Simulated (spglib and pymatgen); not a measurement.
## DySbIr in Pnma

Space group Pnma (No. 62); a = 7.162 Å, b = 4.516 Å, c = 7.840 Å, α = 90.00°, β = 90.00°, γ = 90.00°

| atom | site | symmetry | x | y | z |
|---|---|---|---|---|---|
| Dy | 4c | .m. | 0.0124 | 0.2500 | 0.6938 |
| Sb | 4c | .m. | 0.1789 | 0.2500 | 0.0882 |
| Ir | 4c | .m. | 0.2925 | 0.2500 | 0.4128 |

Problem. What layers does a cut along (001) meet, and what is the surface unit cell?

Solution. Surface mesh 4.516 Å × 7.162 Å, angle 90.0°, area 32.34 Å². The stacking repeats (up to a lateral shift) every 7.840 Å. Layers (atoms within 0.1 Å grouped), per mesh:

| layer | height (Å) | atoms | gap to next (Å) |
|---|---|---|---|
| 1 | 0.00 | Ir Sb | 0.83 |
| 2 | 0.84 | Dy | 0.88 |
| 3 | 1.72 | Dy | 0.83 |
| 4 | 2.55 | Sb Ir | 1.38 |
| 5 | 3.92 | Ir Sb | 0.83 |
| 6 | 4.76 | Dy | 0.88 |
| 7 | 5.64 | Dy | 0.83 |
| 8 | 6.47 | Sb Ir | 1.38 |

Structure: Materials Project mp-1212836, relaxed with DFT. Worked out with spglib and pymatgen to 0.01 Å.
